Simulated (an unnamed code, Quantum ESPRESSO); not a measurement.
# Work function of Re(0001), 4 layers, one monolayer of Br on top sites, part 3 of 5

Wanted: work functions and the surface dipole of Re(0001), 4 layers, one monolayer of Br on top sites at several levels, with their cost.

Quantum ESPRESSO 7.5; plane-wave DFT, PBE, GBRV ultrasoft pseudopotentials; geometry and cross-check by the unnamed code with PAW datasets.

So far. Step 4 (Potential by pp.x): The vacuum is flat to 0.3 meV/Å, so its level is well defined. Inside the slab the curve depends on the local part of the pseudopotentials; only the vacuum level has a meaning of its own. Step 5 (Planar and running averages): Where the running mean is not flat inside, average.x's window, rounded to the grid, doesn't match the spacings there.

## Step 6: Valence density

The density shows how far the electrons spill into the vacuum.

rho.in

```
&inputpp
  prefix = 'scf'
  outdir = './out'
  filplot = 'rho.dat'
  plot_num = 0
/
```

Run with:

```console
$ OMP_NUM_THREADS=1 mpirun -n 4 pp.x -in rho.in > rho.out
```

What it wrote:

```text
[banner, memory and clock lines left out]
Program POST-PROC v.7.5 starts

          URL

     ./out/scf.save/

     IMPORTANT: XC functional enforced from input :
     Exchange-correlation= PBE
                           (   1   4   3   4   0   0   0)
     Any further DFT definition will be discarded
     Please, verify this is what you really want

     negative rho (up, down):  5.287E-01 0.000E+00

     Adding external electric field

     Computed dipole along edir(3) :
        Dipole                0.0679 Ry au,          0.1726 Debye
        Dipole field          0.0007 Ry au,

        Potential amp.       -0.0696 Ry
        Total length         46.5981 bohr

     Calling punch_plot, plot_num =   0
     Writing data to file  rho.dat
     Message from routine chdens:
     namelist plot not found or invalid, exiting
```

This step gave:

- electrons by integration: 67.00 e

The valence density, planar mean oscillates, so the rows of the table below give means over windows of 2.34 Å about each position, cut where the curve ends. Its maxima inside the range that stand out by 2 % of the span (Å: e/Å³): 8.1: 1.67, 8.6: 1.66, 10.3: 1.66, 10.7: 1.67, 12.7: 1.65, 13.0: 1.66, 14.7: 1.67, 15.2: 1.68, 17.6: 0.656. Its minima: 8.3: 1.59, 9.5: 0.389, 10.5: 1.58, 11.6: 0.342, 12.8: 1.59, 13.9: 0.430, 15.0: 1.58, 16.2: 0.192.

Mean over planes. The valence density, planar mean by z; means over each step:

```
z (Å)  valence density, planar mean (e/Å³)
 3.51                               5.2e-5
 5.85                               0.0183
 8.19                                0.945
10.53                                0.983
12.87                                0.995
15.21                                0.948
17.55                                0.436
19.89                               0.0152
22.23                               8.2e-6
```

Valence density in the ca plane at fractional y = 0.000, with atoms of Re and Br within 0.2 Å of it. It is the smooth field of the valence electrons, not physical close to the nuclei.

Values in e/Å³, 5 rows by 16 columns, each cell a mean:
```
0.4 1.0 4.7 1.1 0.4 0.5 3.3 3.1 0.6 0.9 0.6 0.0 0.0 0.0 0.0 0.0
0.8 0.4 1.1 0.4 0.8 0.6 0.9 0.7 0.3 0.7 0.2 0.0 0.0 0.0 0.0 0.0
1.2 0.4 0.5 0.3 1.1 0.7 0.4 0.3 0.2 0.3 0.1 0.0 0.0 0.0 0.0 0.0
0.6 0.6 2.6 0.6 0.6 0.5 1.8 1.5 0.4 0.9 0.4 0.0 0.0 0.0 0.0 0.0
0.4 1.3 3.2 1.5 0.4 0.5 2.6 3.0 0.7 1.3 0.6 0.0 0.0 0.0 0.0 0.0
```
Columns run along c (16.0 Å, from fractional 0.32 to 0.94 of the cell), rows up along a (2.8 Å). Atoms in or near the plane, at fractional coordinates: Re at (0.41, 0.00), Re at (0.58, 0.00), Br at (0.68, 0.00).

The density integrates to 67.000 electrons, as the 67 of the input ask.

## Step 7: Projected density of states

Projections on atomic orbitals tell which layers and orbitals hold the states near the zero of energy.

pdos.in

```
&projwfc
  prefix = 'scf'
  outdir = './out'
  filpdos = 'pdos'
  Emin = -0.905
  Emax = 11.095
  DeltaE = 0.1
  ngauss = 0
  degauss = 0.01
/
```

Run with:

```console
$ OMP_NUM_THREADS=1 mpirun -n 4 projwfc.x -in pdos.in > pdos.out
```

What it wrote:

```text
[banner, memory and clock lines left out]
Program PROJWFC v.7.5 starts

          URL

     ./out/scf.save/

     IMPORTANT: XC functional enforced from input :
     Exchange-correlation= PBE
                           (   1   4   3   4   0   0   0)
     Any further DFT definition will be discarded
     Please, verify this is what you really want

     negative rho (up, down):  5.287E-01 0.000E+00

     Adding external electric field

     Computed dipole along edir(3) :
        Dipole                0.0679 Ry au,          0.1726 Debye
        Dipole field          0.0007 Ry au,

        Potential amp.       -0.0696 Ry
        Total length         46.5981 bohr

     Gaussian broadening (read from input): ngauss,degauss=   0    0.010000

     Calling projwave ....
     one sub-group per band group will be used

     linear algebra parallelized on   4 procs

  Problem Sizes
  natomwfc =           56
  nx       =           28
  nbnd     =           41
  nkstot   =           74
  npwx     =         1256
  nkb      =          146

     Atomic states used for projection
     (read from pseudopotential files):

     state #   1: atom   1 (Re ), wfc  1 (l=0 m= 1)
     state #   2: atom   1 (Re ), wfc  2 (l=1 m= 1)
     state #   3: atom   1 (Re ), wfc  2 (l=1 m= 2)
     state #   4: atom   1 (Re ), wfc  2 (l=1 m= 3)
     state #   5: atom   1 (Re ), wfc  3 (l=2 m= 1)
     state #   6: atom   1 (Re ), wfc  3 (l=2 m= 2)
     state #   7: atom   1 (Re ), wfc  3 (l=2 m= 3)
     state #   8: atom   1 (Re ), wfc  3 (l=2 m= 4)
     state #   9: atom   1 (Re ), wfc  3 (l=2 m= 5)
     state #  10: atom   1 (Re ), wfc  4 (l=0 m= 1)
     state #  11: atom   1 (Re ), wfc  5 (l=1 m= 1)
     state #  12: atom   1 (Re ), wfc  5 (l=1 m= 2)
     state #  13: atom   1 (Re ), wfc  5 (l=1 m= 3)
     state #  14: atom   2 (Re ), wfc  1 (l=0 m= 1)
     state #  15: atom   2 (Re ), wfc  2 (l=1 m= 1)
     state #  16: atom   2 (Re ), wfc  2 (l=1 m= 2)
     state #  17: atom   2 (Re ), wfc  2 (l=1 m= 3)
     state #  18: atom   2 (Re ), wfc  3 (l=2 m= 1)
     state #  19: atom   2 (Re ), wfc  3 (l=2 m= 2)
     state #  20: atom   2 (Re ), wfc  3 (l=2 m= 3)
     state #  21: atom   2 (Re ), wfc  3 (l=2 m= 4)
     state #  22: atom   2 (Re ), wfc  3 (l=2 m= 5)
     state #  23: atom   2 (Re ), wfc  4 (l=0 m= 1)
     state #  24: atom   2 (Re ), wfc  5 (l=1 m= 1)
     state #  25: atom   2 (Re ), wfc  5 (l=1 m= 2)
     state #  26: atom   2 (Re ), wfc  5 (l=1 m= 3)
     state #  27: atom   3 (Re ), wfc  1 (l=0 m= 1)
     state #  28: atom   3 (Re ), wfc  2 (l=1 m= 1)
     state #  29: atom   3 (Re ), wfc  2 (l=1 m= 2)
     state #  30: atom   3 (Re ), wfc  2 (l=1 m= 3)
     state #  31: atom   3 (Re ), wfc  3 (l=2 m= 1)
     state #  32: atom   3 (Re ), wfc  3 (l=2 m= 2)
     state #  33: atom   3 (Re ), wfc  3 (l=2 m= 3)
     state #  34: atom   3 (Re ), wfc  3 (l=2 m= 4)
     state #  35: atom   3 (Re ), wfc  3 (l=2 m= 5)
     state #  36: atom   3 (Re ), wfc  4 (l=0 m= 1)
     state #  37: atom   3 (Re ), wfc  5 (l=1 m= 1)
     state #  38: atom   3 (Re ), wfc  5 (l=1 m= 2)
     state #  39: atom   3 (Re ), wfc  5 (l=1 m= 3)
     state #  40: atom   4 (Re ), wfc  1 (l=0 m= 1)
     state #  41: atom   4 (Re ), wfc  2 (l=1 m= 1)
     state #  42: atom   4 (Re ), wfc  2 (l=1 m= 2)
     state #  43: atom   4 (Re ), wfc  2 (l=1 m= 3)
     state #  44: atom   4 (Re ), wfc  3 (l=2 m= 1)
     state #  45: atom   4 (Re ), wfc  3 (l=2 m= 2)
     state #  46: atom   4 (Re ), wfc  3 (l=2 m= 3)
     state #  47: atom   4 (Re ), wfc  3 (l=2 m= 4)
     state #  48: atom   4 (Re ), wfc  3 (l=2 m= 5)
     state #  49: atom   4 (Re ), wfc  4 (l=0 m= 1)
     state #  50: atom   4 (Re ), wfc  5 (l=1 m= 1)
     state #  51: atom   4 (Re ), wfc  5 (l=1 m= 2)
     state #  52: atom   4 (Re ), wfc  5 (l=1 m= 3)
     state #  53: atom   5 (Br ), wfc  1 (l=0 m= 1)
     state #  54: atom   5 (Br ), wfc  2 (l=1 m= 1)
     state #  55: atom   5 (Br ), wfc  2 (l=1 m= 2)
     state #  56: atom   5 (Br ), wfc  2 (l=1 m= 3)

[... projections of each state ...]
Lowdin Charges:

     Atom #   1: total charge =  14.9718, s =  2.4521,
     Atom #   1: total charge =  14.9718, p =  7.0377, pz=  2.2745, px=  2.3816, py=  2.3816,
     Atom #   1: total charge =  14.9718, d =  5.4820, dz2=  1.0461, dxz=  1.0938, dyz=  1.0938, dx2-y2=  1.1242, dxy=  1.1242,
     Atom #   2: total charge =  14.9882, s =  2.3693,
     Atom #   2: total charge =  14.9882, p =  7.1568, pz=  2.3885, px=  2.3841, py=  2.3841,
     Atom #   2: total charge =  14.9882, d =  5.4622, dz2=  1.1178, dxz=  1.0645, dyz=  1.0645, dx2-y2=  1.1077, dxy=  1.1077,
     Atom #   3: total charge =  15.0005, s =  2.3607,
     Atom #   3: total charge =  15.0005, p =  7.1543, pz=  2.3876, px=  2.3834, py=  2.3834,
     Atom #   3: total charge =  15.0005, d =  5.4855, dz2=  1.1141, dxz=  1.0918, dyz=  1.0918, dx2-y2=  1.0939, dxy=  1.0939,
     Atom #   4: total charge =  15.1451, s =  2.4094,
     Atom #   4: total charge =  15.1451, p =  7.1687, pz=  2.3867, px=  2.3910, py=  2.3910,
     Atom #   4: total charge =  15.1451, d =  5.5670, dz2=  1.0473, dxz=  1.1412, dyz=  1.1412, dx2-y2=  1.1187, dxy=  1.1187,
     Atom #   5: total charge =   6.7565, s =  1.8652,
     Atom #   5: total charge =   6.7565, p =  4.8913, pz=  1.6575, px=  1.6169, py=  1.6169,
     Atom #   5: total charge =   6.7565, d =  0.0000, dz2=  0.0000, dxz=  0.0000, dyz=  0.0000, dx2-y2=  0.0000, dxy=  0.0000,
     Spilling Parameter:   0.0021
```

Numbers from this step:

* spilling of the projection: 0.0021

Projected DOS an atom over height of the atomic layer and energy from the Fermi level. Columns are the atomic layers from the bottom up.

Values in states/eV, 22 rows by 5 columns, each cell a mean:
```
1.08 0.62 0.42 0.66 0.37
1.07 0.71 0.59 0.76 0.24
0.74 0.54 0.42 0.67 0.46
1.24 0.91 0.86 0.85 0.46
1.53 1.21 1.17 1.41 0.59
1.51 1.20 1.37 1.74 0.62
2.05 1.43 1.43 1.98 0.67
1.53 0.93 1.09 1.29 0.45
1.46 1.31 1.32 1.05 0.46
0.67 0.66 0.69 0.49 0.47
0.89 1.12 1.27 0.81 0.63
1.06 1.16 0.97 0.71 0.64
0.71 0.84 0.62 0.68 0.47
0.84 0.96 0.94 1.34 0.84
0.83 1.20 1.08 1.02 0.92
0.81 0.98 0.97 0.87 0.54
0.47 0.86 0.93 0.73 0.68
0.36 0.71 0.73 0.51 0.64
0.21 0.35 0.38 0.31 0.61
0.07 0.08 0.08 0.13 0.78
0.11 0.18 0.18 0.18 0.44
0.06 0.09 0.09 0.11 0.57
```
Columns: height of the atomic layer (Å) from 8.3 to 17.6 (not evenly spaced); rows upwards: energy from the Fermi level (eV) from -8.00 to 1.40.

The atomic orbitals miss 0.2 % of the occupied states; for empty states the projections can miss much more.

## Step 8: SCF with pw.x: open boundaries by the effective screening medium

Open boundaries by another road: assume_isolated = 'esm' with bc1, the slab centred on z = 0.

esm.in

```
&control
  prefix = 'esm'
  outdir = './out'
  pseudo_dir = './pseudo'
  calculation = 'scf'
  tprnfor = .true.
/
&system
  ibrav = 0
  nat = 5
  ntyp = 2
  ecutwfc = 40
  ecutrho = 200
  occupations = 'smearing'
  smearing = 'mv'
  degauss = 0.02
  assume_isolated = 'esm'
  esm_bc = 'bc1'
/
&electrons
  conv_thr = 1e-07
  mixing_beta = 0.4
  electron_maxstep = 120
  mixing_mode = 'local-TF'
/
ATOMIC_SPECIES
  Re  186.2070  re_pbe_v1.2.uspp.F.UPF
  Br  79.9040  br_pbe_v1.4.uspp.F.UPF
CELL_PARAMETERS angstrom
  2.75999999997399 0.00000000000000 0.00000000000000
  1.37999999998699 2.39023011442253 0.00000000000000
  0.00000000000000 0.00000000000000 25.68610000000000
ATOMIC_POSITIONS crystal
  Re  0.666666666667 0.666666666667 -0.180338302240
  Re  0.000000000000 0.000000000000 -0.093571529540
  Re  0.666666666667 0.666666666667 -0.003735433514
  Re  -0.000000000000 0.000000000000 0.079510386225
  Br  -0.000000000000 0.000000000000 0.180338302240
K_POINTS automatic
  12 12 1 0 0 0
```

Run with:

```console
$ OMP_NUM_THREADS=1 mpirun -n 4 pw.x -nk 4 -in esm.in > esm.out
```

What it wrote:

```text
[banner, memory and clock lines left out]
Program PWSCF v.7.5 starts
[citation notice left out]

[...]
Message from routine setup:
[...]
bravais-lattice index     =            0
     lattice parameter (alat)  =       5.2156  a.u.
     unit-cell volume          =    1143.5195 (a.u.)^3
     number of atoms/cell      =            5
     number of atomic types    =            2
     number of electrons       =        67.00
     number of Kohn-Sham states=           41
     kinetic-energy cutoff     =      40.0000  Ry
     charge density cutoff     =     200.0000  Ry
     scf convergence threshold =      1.0E-07
     mixing beta               =       0.4000
     number of iterations used =            8  local-TF  mixing
     Exchange-correlation=  SLA  PW   PBX  PBC
                           (   1   4   3   4   0   0   0)

     Effective Screening Medium Method
     Boundary Conditions: Vacuum-Slab-Vacuum
     total charge in unit cell        =   0.0000
     grid points for fit at edges     =        4

[...]
PseudoPot. # 1 for Re read from file:
     ./pseudo/re_pbe_v1.2.uspp.F.UPF
     Pseudo is Ultrasoft + core correction, Zval = 15.0
     Generated by new atomic code, or converted to UPF format
     Using radial grid of  981 points,  8 beta functions with:
                l(1) =   0
                l(2) =   0
                l(3) =   1
                l(4) =   1
                l(5) =   2
                l(6) =   2
                l(7) =   3
                l(8) =   3
     Q(r) pseudized with  8 coefficients,  rinner =    1.150   1.150   1.150
                                                       1.150   1.150   1.150
                                                       1.150

     PseudoPot. # 2 for Br read from file:
     ./pseudo/br_pbe_v1.4.uspp.F.UPF
     Pseudo is Ultrasoft + core correction, Zval =  7.0
     Generated by new atomic code, or converted to UPF format
     Using radial grid of  879 points,  6 beta functions with:
                l(1) =   0
                l(2) =   0
                l(3) =   1
                l(4) =   1
                l(5) =   2
                l(6) =   2
     Q(r) pseudized with  8 coefficients,  rinner =    1.100   1.100   1.100
                                                       1.100   1.100

     atomic species   valence    mass     pseudopotential
     Re               15.00   186.20700     Re( 1.00)
     Br                7.00    79.90400     Br( 1.00)

      6 Sym. Ops. (no inversion) found

[...]
number of k points=    19  Marzari-Vanderbilt smearing, width (Ry)=  0.0200
[...]
Dense  grid:    54729 G-vectors     FFT dimensions: (  24,  24, 225)

     Smooth grid:    39195 G-vectors     FFT dimensions: (  24,  24, 200)

     Initial potential from superposition of free atoms

     starting charge      64.9998, renormalised to      67.0000

     negative rho (up, down):  5.239E-01 0.000E+00
     Starting wfcs are   56 randomized atomic wfcs

     Self-consistent Calculation

     iteration #  1     ecut=    40.00 Ry     beta= 0.40
     Davidson diagonalization with overlap
     c_bands:  2 eigenvalues not converged
     c_bands:  3 eigenvalues not converged
     c_bands:  2 eigenvalues not converged
     ethr =  1.00E-02,  avg # of iterations = 13.2

     negative rho (up, down):  5.551E-01 0.000E+00

     total energy              =    -805.84355076 Ry
     estimated scf accuracy    <     649.98964170 Ry

     iteration #  2     ecut=    40.00 Ry     beta= 0.40
[...]
negative rho (up, down):  5.863E-01 0.000E+00

[...]
total energy              =    -802.24103888 Ry
     estimated scf accuracy    <     204.69354077 Ry

     iteration #  3     ecut=    40.00 Ry     beta= 0.40
[...]
c_bands:  5 eigenvalues not converged
[...]
negative rho (up, down):  5.597E-01 0.000E+00

[...]
total energy              =    -805.60155164 Ry
     estimated scf accuracy    <      31.29255237 Ry

     iteration #  4     ecut=    40.00 Ry     beta= 0.40
[...]
negative rho (up, down):  5.401E-01 0.000E+00

[...]
total energy              =    -807.20326700 Ry
     estimated scf accuracy    <       5.79808573 Ry

     iteration #  5     ecut=    40.00 Ry     beta= 0.40
[...]
negative rho (up, down):  5.260E-01 0.000E+00

[...]
total energy              =    -808.00566134 Ry
     estimated scf accuracy    <       5.59096071 Ry

     iteration #  6     ecut=    40.00 Ry     beta= 0.40
[...]
negative rho (up, down):  5.255E-01 0.000E+00

[...]
total energy              =    -808.52381436 Ry
     estimated scf accuracy    <       8.72577728 Ry

[...]
iteration # 36     ecut=    40.00 Ry     beta= 0.40
[...]
negative rho (up, down):  5.324E-01 0.000E+00

[...]
total energy              =    -809.29607442 Ry
     estimated scf accuracy    <       0.00000069 Ry

     iteration # 37     ecut=    40.00 Ry     beta= 0.40
[...]
negative rho (up, down):  5.324E-01 0.000E+00

[...]
total energy              =    -809.29596974 Ry
     estimated scf accuracy    <       0.00000098 Ry

     iteration # 38     ecut=    40.00 Ry     beta= 0.40
[...]
negative rho (up, down):  5.323E-01 0.000E+00

[...]
total energy              =    -809.29602431 Ry
     estimated scf accuracy    <       0.00000012 Ry

     iteration # 39     ecut=    40.00 Ry     beta= 0.40
[...]
negative rho (up, down):  5.323E-01 0.000E+00

[...]
End of self-consistent calculation

          k = 0.0000 0.0000 0.0000 (  4813 PWs)   bands (ev):

   -84.5093 -84.4251 -84.3805 -84.2932 -46.8235 -46.5911 -46.1272 -45.8779
   -45.8779 -45.7950 -45.7587 -45.7587 -45.7220 -45.7220 -45.6327 -45.6327
   -23.1464 -13.8978 -12.7600 -11.5719 -11.0931 -10.6753  -6.6531  -6.5765
    -6.2043  -6.2043  -6.1147  -6.1147  -5.7150  -5.7080  -5.7080  -5.4683
    -5.4683  -4.4454  -3.7621  -3.7620  -2.9805  -2.9805  -2.3752  -2.3751
    -2.2246

          k = 0.0000 0.0962 0.0000 (  4881 PWs)   bands (ev):

   -84.5036 -84.4208 -84.3744 -84.2897 -46.8024 -46.5822 -46.1425 -45.9319
   -45.8949 -45.8506 -45.7953 -45.7763 -45.7533 -45.7349 -45.6867 -45.6436
   -22.9999 -13.6222 -12.5087 -11.3339 -10.8104 -10.4794  -6.9415  -6.7135
    -6.5156  -6.2946  -5.9839  -5.8965  -5.8963  -5.7457  -5.5377  -5.4951
    -5.2558  -4.8035  -4.1252  -3.8991  -3.4948  -3.1344  -2.8122  -2.5243
    -2.2669

[...]
the Fermi energy is    -4.5947 ev

!    total energy              =    -809.29606213 Ry
     estimated scf accuracy    <       0.00000008 Ry
     smearing contrib. (-TS)   =       0.00229152 Ry
     internal energy E=F+TS    =    -809.29835366 Ry

     The total energy is F=E-TS. E is the sum of the following terms:
     one-electron contribution =   15563.57235458 Ry
     hartree contribution      =   -7803.39707351 Ry
     xc contribution           =    -236.41859241 Ry
     ewald contribution        =   -8333.05504231 Ry

     convergence has been achieved in  39 iterations

     negative rho (up, down):  5.323E-01 0.000E+00

     Forces acting on atoms (cartesian axes, Ry/au):

     atom    1 type  1   force =     0.00000000    0.00000000    0.04430551
     atom    2 type  1   force =     0.00000000    0.00000000   -0.04305370
     atom    3 type  1   force =     0.00000000    0.00000000   -0.00311442
     atom    4 type  1   force =     0.00000000    0.00000000    0.00199038
     atom    5 type  2   force =     0.00000000    0.00000000   -0.00015912

     Total force =     0.061889     Total SCF correction =     0.002182

[...]
```

Read from the output:

* free energy: -11011.0339 eV
* Fermi energy: -4.595 eV
* vacuum line at the lower end of the cell, over the Fermi level: 5.083 eV
* vacuum line at the upper end of the cell, over the Fermi level: 4.107 eV

The potential energy, planar mean oscillates, so the rows of the table below give means over windows of 2.29 Å about each position, cut where the curve ends. Its maxima inside the range that stand out by 2 % of the span (Å: eV): -3.5: -2.05, -1.3: -1.45, 1.0: -3.09, 3.4: 1.14, 4.7: 9.66. Its minima: -4.5: -14.4, -2.5: -14.6, -0.2: -14.5, 1.9: -14.4, 4.1: -6.40, 5.1: -5.92.

Electrostatic potential energy of an electron; zero at the Fermi level. The potential energy, planar mean by z; means over each step:

z (Å), potential energy, planar mean (eV) and a bar from the least value:
```
   -11.64        5.1 ##############################
    -9.36        5.1 ##############################
    -7.07        4.6 #############################
    -4.78       -8.9 #
    -2.49       -9.5 
    -0.20       -9.5 
     2.09       -9.3 
     4.38        0.0 ####################
     6.67        3.5 ###########################
     8.96        4.1 ############################
    11.25        4.1 ############################
```

The vacuum levels are read from the outermost 0.7 Å of the cell on either side.

The run needed 39 iterations to bring the estimated error under 1e-07 Ry; the largest force on any atom, held or free, is 1.14 eV/Å.

The upper level is 4.107 eV against 4.105 eV from the periodic run.

[end of part 3 of 5]

[Logs are printed without paths, hosts, clocks, repeated set-up lines and the standing remarks that a program may print on its own settings, such as how far it seeks lower states.]

[Hosts, paths, dates, database ids (printed as entryN), source tags and the programs' standing remarks are cut or masked in the printed files.]

[Maps of the electrostatic potential energy from the unnamed code leave out the sawtooth potential of an applied field or a dipole correction, so their vacuum need not be flat; planar profiles and work functions include it.]
